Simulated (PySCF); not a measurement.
Zn(Br)(GeH3) (BrGeH3Zn), SMILES [GeH3][Zn][Br]. Geometry: ωB97X-D3(BJ)/def2-SVP. The structure was generated by enumeration; whether it is a known compound was not checked.

Problem. Give the equilibrium geometry at ωB97X-D3(BJ)/def2-SVP (PySCF confirms it by a frequency run) as a Z-matrix, and its point group. (The exact figures need the calculation; the answer reports its results.)

Solution. point group C3v.
```
Ge
H 1 1.5387
H 1 1.5387 2 107.56
H 1 1.5387 2 107.56 3 -115.59
Zn 1 2.3677 2 111.32 3 122.20
Br 5 2.2470 2 153.91 1 180.00
```
